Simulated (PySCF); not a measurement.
Gas-phase reaction: S + CS ⇌ CS2

Computed with PySCF and rigid-rotor harmonic-oscillator thermochemistry at 1 bar. Table values come from the NASA 1993 polynomials. † marks an energy on the PBE0/def2-TZVP geometry and frequencies; other levels use their own. MP2 and CCSD(T) freeze the core. 6-31G* has spherical d functions here. Open shells (unrestricted): S (multiplicity 3, electronic degeneracy 9); the rest are closed-shell singlets. Spin-orbit splitting is ignored; it lowers the true energy and changes the entropy of S. MP2 isn't extrapolated to the basis-set limit; its ΔH°(298 K) is -440.2 kJ in def2-SVP and -472.5 kJ in def2-TZVPP. CCSD(T) isn't extrapolated to the basis-set limit; its ΔH°(298 K) is -400.4 kJ in def2-SVP and -424.1 kJ in def2-TZVPP. The harmonic model lacks anharmonicity and excited electronic states, which grow with temperature; levels with a mode under 35 cm⁻¹ are left out. The table's entry may be an old estimate for CS (not checked at source). Warning, large T1 diagnostic: CS (CCSD(T)/def2-TZVPP†).

| level | ΔH°(298 K), kJ | minus table | ΔG°(1000 K), kJ |
|---|---|---|---|
| table | -440.4 | - | -298.2 |
| CCSD(T)/def2-TZVPP† | -424.1 | 16.3 | -279.5 |
| HF/6-31G* | -267.0 | 173.4 | -121.5 |
| MP2/def2-SVP† | -440.2 | 0.2 | -295.7 |
| PBE/def2-SVP | -508.3 | -67.9 | -364.7 |
| PBE/def2-TZVP† | -505.2 | -64.8 | -360.7 |
| PBE0/def2-QZVP† | -478.8 | -38.4 | -334.3 |
| PBE0/def2-SVP† | -479.4 | -39.0 | -334.9 |
| ωB97M-V/def2-TZVP† | -451.5 | -11.1 | -307.0 |
